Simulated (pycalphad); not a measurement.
Computed with pycalphad from the COST 507 light-alloy database (1999), at 1 atm. The database dates from 1999; later assessments differ in places, in temperatures and in the compounds included. Phase fractions are per mole of atoms.

### Question
Give the equilibrium state of Al-31.75Mn (wt.%) at 897 °C.

### Answer
AL4MN, fraction 0.856, with 33.7 Mn wt.%; liquid, fraction 0.144, with 18.9 Mn wt.%.

### Question
Give the equilibrium state of Al-31.75Mn (wt.%) at 657 °C.

### Answer
```
T = 930.00 K, P = 101325 Pa, N = 1 mol of atoms
G = -52056 J/mol, H = -1041 J/mol, S = 54.85 J/(mol K)  (SER reference)
chemical potentials (J/mol): Al -38918, Mn -109550
phase             fraction      x(Al)      x(Mn)
AL4MN               0.7550     0.8000     0.2000
AL6MN               0.2450     0.8571     0.1429
```

Database names, with the compositions (at.%) that they take in these runs: AL4MN: Al 80 Mn 20; AL6MN: Al 86 Mn 14.
